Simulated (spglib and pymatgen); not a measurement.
Simulated powder pattern, Fe Kα, λ = 1.93735 Å (kinematic, ideal powder, no thermal factors, no anomalous dispersion; the 14 strongest lines at most, above 1 %, up to 2θ = 90°):

```csv
2θ (°),I/Imax (%)
29.51,100
34.21,52
49.16,54
58.38,46
61.25,13
72.06,8.9
79.74,19
82.25,18
```

Task: Pick the candidate that matches the pattern.
A) LiMg, Pm-3m (No. 221), a = b = c = 3.4153 Å, α = β = γ = 90.00°
B) LiMg, P4/mmm (No. 123), a = b = 3.3782 Å, c = 3.5526 Å, α = β = γ = 90.00°
C) Li3In, Fm-3m (No. 225), a = b = c = 6.5869 Å, α = β = γ = 90.00°
D) InAs, P6₃mc (No. 186), a = b = 4.3114 Å, c = 7.0888 Å, α = β = 90.00°, γ = 120.00°

Result: C, Li3In, Fm-3m (No. 225), a = b = c = 6.5869 Å, α = β = γ = 90.00°

Other candidates: LiMg, DFT-relaxed, Materials Project mp-1094673; InAs, DFT-relaxed, Materials Project mp-1007652; LiMg, DFT-relaxed, Materials Project mp-1094889.

The structure is the DFT-relaxed one (GGA, GGA+U or r2SCAN) of Materials Project entry mp-867226. (spglib and pymatgen; tolerance 0.01 Å.)
